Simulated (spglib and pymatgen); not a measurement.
Simulated powder pattern, Cu Kα1, λ = 1.54056 Å (kinematic, ideal powder, no thermal factors, no anomalous dispersion; the 14 strongest lines at most, above 1 %, up to 2θ = 90°):

```csv
2θ (°),I/Imax (%)
26.06,100
28.76,28
32.87,6.1
41.12,16
44.23,30
49.34,34
53.62,12
54.69,13
66.12,6.7
67.47,7.4
69.73,7.9
70.65,11
77.11,7.7
80.90,7.8
```

Which structure gives this pattern?
(A) CdPdF6, R-3, hexagonal axes (No. 148), a = b = 5.0568 Å, c = 14.5053 Å, α = β = 90.00°, γ = 120.00°
(B) BaAsPd, P-6m2 (No. 187), a = b = 4.3691 Å, c = 4.7936 Å, α = β = 90.00°, γ = 120.00°
(C) BaPPd, P2₁/c (No. 14), a = 6.3212 Å, b = 7.8059 Å, c = 7.8926 Å, α = γ = 90.00°, β = 128.17°
(D) BaPdF4, I4/mcm (No. 140), a = b = 6.2033 Å, c = 10.8895 Å, α = β = γ = 90.00°

D, BaPdF4, I4/mcm (No. 140), a = b = 6.2033 Å, c = 10.8895 Å, α = β = γ = 90.00°

Other candidates: BaAsPd, DFT-relaxed, Materials Project mp-9744; BaPPd, DFT-relaxed, Materials Project mp-1227860; CdPdF6, DFT-relaxed, Materials Project mp-13984.

Structure: Materials Project mp-12623, relaxed with DFT. By spglib and pymatgen, symprec 0.01 Å.
